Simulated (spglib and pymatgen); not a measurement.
**As₂O₅ in P4₁2₁2**

Space group P4₁2₁2 (No. 92); a = b = 8.619 Å, c = 4.634 Å, α = β = γ = 90.00°

```csv
atom,site,symmetry,x,y,z
As,4a,..2,0.4021,0.4021,0.0000
As,4a,..2,0.2159,0.2159,0.5000
O,8b,1,0.2447,0.0236,0.4261
O,8b,1,0.2356,0.3451,0.2296
O,4a,..2,0.0560,0.0560,0.0000
```

Problem. List all atoms of the conventional cell.

Solution. 28 atoms, in fractional coordinates:

| atom | x | y | z |
|---|---|---|---|
| As | 0.0979 | 0.9021 | 0.2500 |
| As | 0.4021 | 0.4021 | 0.0000 |
| As | 0.5979 | 0.5979 | 0.5000 |
| As | 0.9021 | 0.0979 | 0.7500 |
| As | 0.2159 | 0.2159 | 0.5000 |
| As | 0.2841 | 0.7159 | 0.7500 |
| As | 0.7159 | 0.2841 | 0.2500 |
| As | 0.7841 | 0.7841 | 0.0000 |
| O | 0.0236 | 0.2447 | 0.5739 |
| O | 0.2447 | 0.0236 | 0.4261 |
| O | 0.2553 | 0.5236 | 0.8239 |
| O | 0.4764 | 0.7447 | 0.6761 |
| O | 0.5236 | 0.2553 | 0.1761 |
| O | 0.7447 | 0.4764 | 0.3239 |
| O | 0.7553 | 0.9764 | 0.9261 |
| O | 0.9764 | 0.7553 | 0.0739 |
| O | 0.1549 | 0.7356 | 0.4796 |
| O | 0.2356 | 0.3451 | 0.2296 |
| O | 0.2644 | 0.8451 | 0.0204 |
| O | 0.3451 | 0.2356 | 0.7704 |
| O | 0.6549 | 0.7644 | 0.2704 |
| O | 0.7356 | 0.1549 | 0.5204 |
| O | 0.7644 | 0.6549 | 0.7296 |
| O | 0.8451 | 0.2644 | 0.9796 |
| O | 0.0560 | 0.0560 | 0.0000 |
| O | 0.4440 | 0.5560 | 0.2500 |
| O | 0.5560 | 0.4440 | 0.7500 |
| O | 0.9440 | 0.9440 | 0.5000 |

Coordinates from mp-555434 of the Materials Project (computed, not measured). Worked out with spglib and pymatgen to 0.01 Å.
